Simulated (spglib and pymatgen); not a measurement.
## CuI: a form to analyse

The cell below is in an arbitrary setting: basis, origin, orientation and order of atoms are not standard.

```
CuI
1.0
    0.00000    -2.45225    13.93925
    0.00000     0.00000    41.81775
   -2.12371     3.67838     0.00000
Cu I
4 4
Direct
  0.15167   0.29900   0.22423
  0.15167   0.88267   0.22423
  0.15167   0.71533   0.22423
  0.15167   0.46590   0.22423
  0.15167   0.52803   0.22423
  0.15167   0.94467   0.22423
  0.15167   0.36110   0.22423
  0.15167   0.77773   0.22423
```

Question: What is the symmetry of this crystal? Give space group, standard cell and sites.

Answer: Trigonal, point group 3m, Pearson symbol hR8; the primitive cell holds 8 atoms. Sites, in one of the equivalent choices of origin:

Space group R3m, hexagonal axes (No. 160); a = 4.2474 Å, b = 4.2474 Å, c = 41.8178 Å, α = 90.00°, β = 90.00°, γ = 120.00°

```json
[
 {"atom": "Cu", "site": "3a", "symmetry": "3m", "x": "0.0000", "y": "0.0000", "z": "0.2702"},
 {"atom": "Cu", "site": "3a", "symmetry": "3m", "x": "0.0000", "y": "0.0000", "z": "0.4375"},
 {"atom": "Cu", "site": "3a", "symmetry": "3m", "x": "0.0000", "y": "0.0000", "z": "0.6870"},
 {"atom": "Cu", "site": "3a", "symmetry": "3m", "x": "0.0000", "y": "0.0000", "z": "0.8539"},
 {"atom": "I", "site": "3a", "symmetry": "3m", "x": "0.0000", "y": "0.0000", "z": "0.2082"},
 {"atom": "I", "site": "3a", "symmetry": "3m", "x": "0.0000", "y": "0.0000", "z": "0.3751"},
 {"atom": "I", "site": "3a", "symmetry": "3m", "x": "0.0000", "y": "0.0000", "z": "0.6248"},
 {"atom": "I", "site": "3a", "symmetry": "3m", "x": "0.0000", "y": "0.0000", "z": "0.7918"}
]
```

Coordinates from mp-32750 of the Materials Project (computed, not measured). (spglib and pymatgen; tolerance 0.01 Å.)
